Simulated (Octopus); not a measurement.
Input file (inp) for Octopus:

```
CalculationMode = gs
UnitsOutput = eV_Angstrom
PseudopotentialSet = hgh_lda
XCFunctional = lda_x + lda_c_pw
Radius = 4.5*angstrom
Spacing = 0.16*angstrom
DerivativesOrder = 6
MaximumIter = 120
%Species
 "Ga" | species_pseudo | set | pseudodojo_lda
 "F" | species_pseudo | set | pseudodojo_lda
%
%Coordinates
 "Ga" | 0.0000*angstrom | 0.0000*angstrom | -0.8981*angstrom
 "F" | 0.0000*angstrom | 0.0000*angstrom | 0.8981*angstrom
%
```

Standard output (machine lines, clocks, some sections and iterations left out):

```
Running octopus

Version                : 16.4
Configuration options  :  openmp mpi libxc_fxc libxc_kxc
Optional libraries     : libvdwxc metis scalapack

************************** Calculation Mode **************************
Input: [CalculationMode = gs]
**********************************************************************

Input: [SpinComponents = unpolarized]

******************************* Space ********************************
Octopus will run in 3 dimension(s).
Octopus will treat the system as periodic in 0 dimension(s).
**********************************************************************

Input: [AllElectronType = no]
Input: [PseudopotentialSet = hgh_lda]
Reading Coordinates from Coordinates block

****************************** Species *******************************
  Species 'Ga'
    type             : pseudopotential
    file             : 'Ga.upf'
    file format      : UPF2
    valence charge   : 13.0
    atomic number    :  31
    form on file     : kleinman-bylander
    lmax             : 2
    llocal           : -1
    projectors per l : 2
    total projectors : 6
    application form : kleinman-bylander
    orbitals         :  9
    bound orbitals   :  9

  Species 'F'
    type             : pseudopotential
    file             : 'F.upf'
    file format      : UPF2
    valence charge   : 7.0
    atomic number    :   9
    form on file     : kleinman-bylander
    lmax             : 2
    llocal           : -1
    projectors per l : 2
    total projectors : 6
    application form : kleinman-bylander
    orbitals         :  4
    bound orbitals   :  4

**********************************************************************

Input: [CurvMethod = curv_affine]
Input: [DerivativesStencil = stencil_star]
Input: [SmearingFunction = semiconducting]
Input: [SymmetrizeDensity = no]

******************************* States *******************************
Total electronic charge  =       20.000
Number of states         =       10
States block-size        =        4
**********************************************************************

******************************** Grid ********************************
Simulation Box:
  Type = minimum
  Radius  [A] =   4.500
Main mesh:
  Spacing [A] = ( 0.160, 0.160, 0.160)    volume/point [A^3] =      0.00410
  # inner mesh =     120707
  # total mesh =     188691
  Grid Cutoff [eV] =  1468.867681    Grid Cutoff [Ry] =   107.959793
**********************************************************************

Input: [StatesPack = yes]
Input: [StatesOrthogonalization = cholesky_serial]

**************************** Theory Level ****************************
Input: [TheoryLevel = kohn_sham]

Exchange-correlation:
  Exchange
    Slater exchange (LDA)
    [1] P. A. M. Dirac.,  Math. Proc. Cambridge Philos. Soc. 26, 376 (1930)
    [2] F. Bloch.,  Z. Phys. 57, 545 (1929)
  Correlation
    Perdew & Wang (LDA)
    [1] J. P. Perdew and Y. Wang.,  Phys. Rev. B 45, 13244 (1992)

**********************************************************************

****************************** Hartree *******************************
Input: [DressedOrbitals = no]
The chosen Poisson solver is 'interpolating scaling functions'
**********************************************************************

Input: [FilterPotentials = filter_TS]
Info: Pseudopotential for Ga
  Radii for localized parts:
    local part     =  1.3 A
    non-local part =  1.4 A
    orbitals       =  6.7 A

Info: Pseudopotential for F
  Radii for localized parts:
    local part     =  1.2 A
    non-local part =  1.2 A
    orbitals       =  3.5 A

Input: [RelativisticCorrection = non_relativistic]
Input: [DFTULevel = dft_u_none]
Input: [MagneticConstrain = 0]

Info: Generating external potential
Input: [InteractionTiming = timing_exact]
Info: Could not find 'restart/gs' directory for restart.
Info: No restart information will be read.

**************************** Eigensolver *****************************
Input: [Eigensolver = cg]
Input: [Preconditioner = pre_filter]
Input: [PreconditionerFilterFactor = 0.5000]
Input: [SubspaceDiagonalization = standard]
**********************************************************************

Input: [MixField = potential] (what to mix during SCF cycles)
Input: [MixingScheme = broyden]
Info: Mixing uses    4 steps and restarts after   20 steps.
Input: [LCAOStart = lcao_states]
Input: [LCAOScaleFactor = 1.000]
Input: [LCAOMaximumOrbitalRadius = 10.58 A]
Info: Double-precision storage for     3 extra orbitals will be allocated.
Info: Unnormalized total charge =     19.994038
Info: Renormalized total charge =     20.000000
Info: Setting up Hamiltonian.
Info: Performing initial LCAO calculation with     13 orbitals.
Info: Getting Hamiltonian matrix elements.

Eigenvalues [eV]
 #st  Spin   Eigenvalue      Occupation
   1   --   -31.401741       2.000000
   2   --   -19.653271       2.000000
   3   --   -19.519115       2.000000
   4   --   -19.519115       2.000000
   5   --   -19.421256       2.000000
   6   --   -19.408729       2.000000
   7   --   -13.725853       2.000000
   8   --   -12.577246       2.000000
   9   --   -12.577246       2.000000
  10   --    -7.773728       2.000000
Info: Ground-state restart information will be written to 'restart/gs'.
Info: SCF using real wavefunctions.
Info: Starting SCF iteration.

*********************** SCF CYCLE ITER #    1 ************************
 etot  = -2.82068882E+03 abs_ev   =  8.81E-01 rel_ev   =  2.50E-03
 ediff =        1.04E+02 abs_dens =  1.49E+00 rel_dens =  7.44E-02
Matrix vector products: 55
Converged eigenvectors: 0

#  State  Eigenvalue [eV]  Occupation    Error
      1      -31.444430    2.000000   ( 1.8E-02)
      2      -19.672033    2.000000   ( 1.2E-02)
      3      -19.526403    2.000000   ( 9.9E-03)
      4      -19.526403    2.000000   ( 9.9E-03)
      5      -19.424168    2.000000   ( 7.8E-03)
      6      -19.411490    2.000000   ( 9.6E-03)
      7      -13.872126    2.000000   ( 4.1E-02)
      8      -12.631795    2.000000   ( 2.2E-02)
      9      -12.631795    2.000000   ( 2.2E-02)
     10       -7.877071    2.000000   ( 3.8E-02)

**********************************************************************

*********************** SCF CYCLE ITER #    2 ************************
 etot  = -2.76744579E+03 abs_ev   =  2.23E+01 rel_ev   =  6.77E-02
 ediff =        1.96E+00 abs_dens =  6.23E-01 rel_dens =  3.11E-02
Matrix vector products: 104
Converged eigenvectors: 0

#  State  Eigenvalue [eV]  Occupation    Error
      1      -28.168246    2.000000   ( 2.3E-02)
      2      -19.722774    2.000000   ( 1.3E-03)
      3      -19.710247    2.000000   ( 2.1E-03)
      4      -19.704289    2.000000   ( 5.1E-03)
      5      -19.704289    2.000000   ( 5.1E-03)
      6      -19.674645    2.000000   ( 1.8E-02)
      7      -11.525978    2.000000   ( 2.9E-02)
      8       -9.582581    2.000000   ( 3.0E-02)
      9       -9.582581    2.000000   ( 3.0E-02)
     10       -7.480571    2.000000   ( 1.6E-02)

**********************************************************************

*********************** SCF CYCLE ITER #    3 ************************
 etot  = -2.73945338E+03 abs_ev   =  9.37E+00 rel_ev   =  2.93E-02
 ediff =        1.03E+00 abs_dens =  3.75E-01 rel_dens =  1.87E-02
Matrix vector products: 137
Converged eigenvectors: 0

#  State  Eigenvalue [eV]  Occupation    Error
      1      -26.995506    2.000000   ( 4.1E-03)
      2      -19.745571    2.000000   ( 1.0E-03)
      3      -19.733374    2.000000   ( 1.6E-03)
      4      -19.628700    2.000000   ( 1.9E-03)
      5      -19.628700    2.000000   ( 1.9E-03)
      6      -19.527312    2.000000   ( 3.6E-03)
      7      -10.812728    2.000000   ( 1.2E-02)
      8       -8.486898    2.000000   ( 7.4E-03)
      9       -8.486898    2.000000   ( 7.4E-03)
     10       -7.125215    2.000000   ( 5.4E-03)

**********************************************************************

[...]

*********************** SCF CYCLE ITER #   15 ************************
 etot  = -2.74653362E+03 abs_ev   =  4.31E-04 rel_ev   =  1.35E-06
 ediff =        4.29E-05 abs_dens =  1.76E-05 rel_dens =  8.80E-07
Matrix vector products: 125
Converged eigenvectors: 0

#  State  Eigenvalue [eV]  Occupation    Error
      1      -27.350796    2.000000   ( 3.5E-06)
      2      -19.577881    2.000000   ( 6.3E-07)
      3      -19.565968    2.000000   ( 5.0E-07)
      4      -19.411955    2.000000   ( 2.2E-06)
      5      -19.411955    2.000000   ( 2.2E-06)
      6      -19.313334    2.000000   ( 2.9E-06)
      7      -10.936520    2.000000   ( 6.5E-07)
      8       -8.781899    2.000000   ( 4.4E-07)
      9       -8.781899    2.000000   ( 4.4E-07)
     10       -7.112318    2.000000   ( 7.5E-07)

**********************************************************************

*********************** SCF CYCLE ITER #   16 ************************
 etot  = -2.74653370E+03 abs_ev   =  1.14E-05 rel_ev   =  3.56E-08
 ediff =        2.82E-06 abs_dens =  2.86E-06 rel_dens =  1.43E-07
Matrix vector products: 143
Converged eigenvectors: 0

#  State  Eigenvalue [eV]  Occupation    Error
      1      -27.350798    2.000000   ( 4.2E-07)
      2      -19.577878    2.000000   ( 3.7E-08)
      3      -19.565965    2.000000   ( 8.1E-08)
      4      -19.411955    2.000000   ( 1.2E-07)
      5      -19.411955    2.000000   ( 1.2E-07)
      6      -19.313334    2.000000   ( 2.8E-07)
      7      -10.936521    2.000000   ( 1.1E-07)
      8       -8.781902    2.000000   ( 1.0E-07)
      9       -8.781902    2.000000   ( 1.0E-07)
     10       -7.112319    2.000000   ( 3.6E-07)

**********************************************************************

Info: SCF converged in   16 iterations

Info: Number of matrix-vector products:       1718

Octopus emitted 3 warnings.

** Warning:
**   Unknown XC functional for species 'F'

** Warning:
**   Unable to read wavefunctions. Starting from scratch!

** Warning:
**   Some of the states are not fully converged!
```

The forces sum to 0.43 eV/Å instead of zero, an egg-box error of this spacing. Totals on a real-space grid carry a discretisation error, and compare only at equal spacing and potentials.
